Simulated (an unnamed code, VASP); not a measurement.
# BAs in two plane-wave programs, part 2 of 2

Aim: how closely do two programs agree when they are given the same cell, functional and k mesh?

VASP 6.6.1 and the unnamed code.

So far. Step 4 (Differences): The walks stopped with 0.00 GPa left in the unnamed code and 0.00 GPa in VASP; each walk ends within a tolerance, so the volume difference is uncertain by about these residues over the bulk modulus, most in soft cells.

## 5. VASP: zone-centre phonons, PBE

Level of this step: PBE; plane waves and PAW (As, B) (VASP).

Second derivatives magnify differences that forces hide, and they need a tight electronic threshold. The cell compared in this pair holds 27.94 Å³, against 27.25 Å³ for the pair before.

Input file INCAR:

```
SYSTEM = BAs
PREC = Accurate
ENCUT = 450
EDIFF = 1E-08
NELM = 100
ISMEAR = 0
SIGMA = 0.03
LREAL = .FALSE.
ALGO = Normal
GGA = PE
NBANDS = 10
LORBIT = 11
LWAVE = .FALSE.
LCHARG = .FALSE.
KPAR = 4
IBRION = 8
LEPSILON = .TRUE.
ISIF = 2
```

Input file POSCAR:

```
BAs
1.0
    0.0000000000      2.4085224107      2.4085224107
    2.4085224107      0.0000000000      2.4085224107
    2.4085224107      2.4085224107      0.0000000000
As B
1 1
Direct
    0.7500000000      0.7500000000      0.7500000000
    0.0000000000      0.0000000000      0.0000000000
```

Input file KPOINTS:

```
Automatic mesh
0
Gamma
12 12 12
0 0 0
```

Potentials, in the order of the species: As and B (PBE family, release 64).

Started as:

```console
$ mpirun -np 4 vasp_std
```

Numbers of over 12 decimals in the logs are rounded to 6 here.

What it wrote:

```text
[banner, memory and clock lines left out]
running    4 mpi-ranks, on    1 nodes
[...]
LDA part: xc-table for (Slater+PW92), standard interpolation
 POSCAR, INCAR and KPOINTS ok, starting setup
[...]
entering main loop
       N       E                     dE             d eps       ncg     rms          rms(c)
DAV:   1     0.990458543935E+01    0.99046E+01   -0.34356E+03  1448   0.621E+02
DAV:   2    -0.114402672715E+02   -0.21345E+02   -0.20425E+02  1998   0.997E+01
DAV:   3    -0.120035858010E+02   -0.56332E+00   -0.56256E+00  1730   0.160E+01
DAV:   4    -0.120048997781E+02   -0.13140E-02   -0.13139E-02  1798   0.883E-01
[...]
DAV:  13    -0.114105795868E+02   -0.57782E-07   -0.85335E-08  1758   0.203E-03    0.113E-03
DAV:  14    -0.114105797082E+02   -0.12142E-06   -0.16341E-08  1580   0.878E-04    0.104E-04
DAV:  15    -0.114105797139E+02   -0.56981E-08   -0.37883E-10   914   0.152E-04
   1 F= -.11410580E+02 E0= -.11410580E+02  d E =-.545443E-15
 Linear response reoptimize wavefunctions to high precision
[...]
RMM:  11    -0.367189019620E-01   -0.14466E-08   -0.88082E-10  8807   0.938E-06    0.325E-07
 first order change of Fermi-energy   0.16379E-03
 force on displaced ion       1 direction 1 : -16.030   0.000   0.000
 Born effective charge ion    1 direction 1 :   0.456   0.000   0.000
 Linear response progress:
  Degree of freedom:   2/  2
       N       E                     dE             d eps       ncg     rms          rms(c)
RMM:   1    -0.426477186266E-01   -0.42648E-01    0.33551E-03 13192   0.107E+00
RMM:   2    -0.398582746898E-01    0.27894E-02   -0.96132E-04  8781   0.213E-01    0.921E-02
RMM:   3    -0.399361683494E-01   -0.77894E-04   -0.42655E-05  9275   0.602E-02    0.492E-02
RMM:   4    -0.401998532281E-01   -0.26368E-03   -0.54164E-05  9038   0.572E-02    0.787E-03
[...]
RMM:   8    -0.401719939492E-01   -0.20453E-06   -0.27659E-08  9779   0.972E-05    0.167E-05
RMM:   9    -0.401719471625E-01    0.46787E-07   -0.13336E-08  9987   0.323E-05    0.497E-06
RMM:  10    -0.401719518576E-01   -0.46951E-08    0.17373E-09  9749   0.142E-05    0.589E-07
 first order change of Fermi-energy   0.20267E-04
 force on displaced ion       2 direction 1 : -16.036   0.000   0.000
 Born effective charge ion    2 direction 1 :  -0.462   0.000   0.000
 Born effective charges drift removed
 Linear response finished
```

OUTCAR, selected parts (step 5):

```text
  Total        0.0010717      0.0010717      0.0010717     -0.0000000      0.0000000     -0.0000000
  in kB        0.0614498      0.0614498      0.0614498     -0.0000000      0.0000000     -0.0000000
  external PRESSURE =       0.0614498 kB  Pullay stress =       0.0000000 kB

 POSITION                                       TOTAL-FORCE (eV/Angst)
 -----------------------------------------------------------------------------------
      3.61278      3.61278      3.61278        -0.000000     -0.000000     -0.000000
      0.00000      0.00000      0.00000         0.000000      0.000000      0.000000
 -----------------------------------------------------------------------------------
    total drift:                               -0.000000     -0.000000     -0.000000

 MACROSCOPIC STATIC DIELECTRIC TENSOR (including local field effects in DFT)
 ------------------------------------------------------
           9.880658    -0.000000     0.000000
           0.000000     9.880658     0.000000
          -0.000000     0.000000     9.880658
 ------------------------------------------------------

 MACROSCOPIC STATIC DIELECTRIC TENSOR IONIC CONTRIBUTION
 ------------------------------------------------------
           0.084100    -0.000000    -0.000000
          -0.000000     0.084100     0.000000
          -0.000000     0.000000     0.084100
 ------------------------------------------------------

[... 1 part as in an earlier step ...]

[... 1 further part left out ...]
```

## 6. The unnamed code: zone-centre phonons, PBE

The same cell, functional and mesh now go to the unnamed code, which takes its cutoff from its data sets.

Input file input.yaml:

```yaml
crystal:
  lattice:
    - [0.0, 2.4085224107, 2.4085224107]
    - [2.4085224107, 0.0, 2.4085224107]
    - [2.4085224107, 2.4085224107, 0.0]
  atoms:
    - { symbol: As, position: [0.75, 0.75, 0.75] }
    - { symbol: B, position: [0.0, 0.0, 0.0] }
hamiltonian:
  xc: pbe
  pseudopotentials: { kind: paw }
kpoints:
  mp_grid: { grid: [12, 12, 12] }
scf:
  occupations: { method: fixed }
phonons:
  method: dfpt
  qpoints: [[0, 0, 0]]
  dielectric: true
  rigid_motions: translations
```

Started as:

```console
$ dft run input.yaml --threads 4 --pin off --max-ram 9216MiB --backend cpu --events-out ev --progress --plain --runs-dir out
```

What it wrote:

```text
[...]
Crystal: 2 atoms, lattice volume = 27.944 Å³
Basis set: ecut = 420 eV, 537 PW (Γ), exchange–correlation on 48×48×48 points (8 copies of the dense FFT grid, shifted against one another)
Bands: 13, of which v1, the nominal top of the filled ones, is band 9 counted from 1 (8 counted from 0)
Symmetry: 24 space group operations
k-points: 280 of 1728 (irreducible under 4 space group operations, time reversal used)
[...]
676.59      1             0.4482
  optical modes at Γ + LO–TO along q̂ = [0.0000, 0.0000, 1.0000]:
      ω (cm⁻¹)  modes    IR ((D/Å)²/amu)
        674.03      2             0.8963
        676.59      1             0.4482
--- Phonons (arbitrary-q DFPT): 1 explicit q-point ---
  q = [0, 0, 0] (of the zone-centre solve; hermiticity 9.82e-8, symmetrization 2.31e-13): -0.00 -0.00 0.00 674.03 674.03 674.03
  sum rule: each row above includes the acoustic sum rule's correction from the zone centre's row sums; it moved no ω² by more than (1.44 cm⁻¹)²
[key lines of the parts left out:]
SCF converged after 7 iterations
Free energy (F): -5012.105062 eV
Fermi energy:    10.730041 eV
```

The job ended after 22 s (4 threads of Arm Neoverse V2, shared host; peak memory 0.67 GiB; 83 s of CPU time).

## 7. Differences

Both answers:

```csv
quantity,unnamed code,VASP,difference
ε∞ xx,9.88,9.88,+0.01 %
ε∞ yy,9.88,9.88,+0.01 %
ε∞ zz,9.88,9.88,+0.01 %
Born charge of As1 (mean of the diagonal) (e),0.43,0.46,-0.03
Born charge of B2 (mean of the diagonal) (e),-0.43,-0.46,+0.03
mode 4 to 6 (cm⁻¹),674.0,679.4,-0.79 %
```

## 8. Summary of results

```json
{
 "difference in volume (relaxation of cell and atoms, PBEsol)": "-0.64 %",
 "difference in mode 4 to 6 (zone-centre phonons, PBE)": "-0.79 %"
}
```

The difference in volume is -0.64 % (relaxation of cell and atoms, PBEsol), within the 1.2 % picked in this series as the mark of a large difference, as far as the stopping tolerances let one tell. Differences of this kind measure data sets and numerical settings, not the functional's error against experiment.

[Lines on the potential files, build, host, timing and source positions are cut from VASP's logs without a mark.]

[Logs are printed without paths, hosts, clocks, repeated set-up lines and the standing remarks that a program may print on its own settings, such as how far it seeks lower states.]

[Hosts, paths, dates, database ids (printed as entryN), source tags and the programs' standing remarks are cut or masked in the printed files.]
